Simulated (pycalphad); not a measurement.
Source of the numbers: pycalphad with the COST 507 light-alloy database (1999); pressure 1 atm. These are 1990s assessments: newer ones move some temperatures and phases. Diffusion is slow at the low end, where real alloys seldom reach equilibrium.

Molar enthalpy of Cu-10Al (at.%) in equilibrium (SER reference):

```tsv
T (°C)	H (kJ/mol)	phases
1227	38.56	LIQUID
1177	36.95	LIQUID
1127	35.34	LIQUID
1102	34.54	LIQUID
1077	33.74	LIQUID
1052	21.04	FCC_A1
1027	20.29	FCC_A1
977	18.80	FCC_A1
927	17.32	FCC_A1
877	15.85	FCC_A1
827	14.38	FCC_A1
777	12.92	FCC_A1
727	11.47	FCC_A1
677	10.02	FCC_A1
627	8.58	FCC_A1
577	7.16	FCC_A1
527	5.75	FCC_A1
477	4.36	FCC_A1
427	2.98	FCC_A1
377	1.61	FCC_A1
327	0.26	FCC_A1
277	-1.07	FCC_A1
227	-2.39	FCC_A1
```

Cooling from 1077 °C to 1052 °C, across the freezing range, releases 12.7 kJ/mol, or 212 J/g. The slope is 32 J/(mol K) in the liquid and 30 J/(mol K) just below the solidus, where it includes any heat of precipitation. Liquidus 1074 °C, solidus 1071 °C. Changes were sought between steps of 25 K, so a narrower field can be missed.

FCC_A1 is fcc.
